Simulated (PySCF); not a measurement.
Gas-phase reaction: CrO2F2 + 3 O → CrO3 + 2 FO

Computed with PySCF (xtb for GFN2) and rigid-rotor harmonic-oscillator thermochemistry at 1 bar. S°(298 K) at PBE0/def2-TZVP differs from the NASA 1993 table for CrO3 (+11 J/mol/K); whether the harmonic model or the table's entry is off was not settled. † marks an energy on the PBE0/def2-TZVP geometry and frequencies; other levels use their own. CCSD(T) freezes the core. Open shells (unrestricted): O (multiplicity 3, electronic degeneracy 9), FO (multiplicity 2, electronic degeneracy 4); the rest are closed-shell singlets. GFN2 has no spin-polarisation term. Spin-orbit splitting is ignored; it lowers the true energy and changes the entropy of O, FO. B3LYP is the form with VWN-RPA correlation. CCSD(T) isn't extrapolated to the basis-set limit; its ΔH°(298 K) is 89.8 kJ in def2-SVP and 62.8 kJ in def2-TZVPP. The harmonic model lacks anharmonicity and excited electronic states, which grow with temperature; levels with a mode under 35 cm⁻¹ are left out. Strong static correlation: CrO3. Warning, large T1 diagnostic: CrO2F2, CrO3 (CCSD(T)/def2-SVP†, CCSD(T)/def2-TZVPP†).

ΔH° and ΔS° at 298 K: B3LYP/def2-TZVP† 6 kJ, -77 J/K; BLYP/def2-TZVP† -82 kJ, -77 J/K; CCSD(T)/def2-SVP† 90 kJ, -77 J/K; CCSD(T)/def2-TZVPP† 63 kJ, -77 J/K; GFN2-xTB -646 kJ, -84 J/K.

**Question.** With the heat capacities included, give log10 K (1 bar) at 500, 600, 1200, 1400, 1800 K from B3LYP/def2-TZVP†, BLYP/def2-TZVP†, CCSD(T)/def2-SVP†, CCSD(T)/def2-TZVPP†, GFN2-xTB.

**Answer.** 
| T (K) | B3LYP/def2-TZVP† | BLYP/def2-TZVP† | CCSD(T)/def2-SVP† | CCSD(T)/def2-TZVPP† | GFN2-xTB |
|---|---|---|---|---|---|
| 500 | -4.7 | 4.5 | -13.5 | -10.7 | 63.0 |
| 600 | -4.7 | 2.9 | -12.0 | -9.7 | 51.7 |
| 1200 | -4.9 | -1.1 | -8.6 | -7.4 | 23.1 |
| 1400 | -5.0 | -1.7 | -8.1 | -7.1 | 18.9 |
| 1800 | -5.1 | -2.5 | -7.5 | -6.8 | 13.4 |
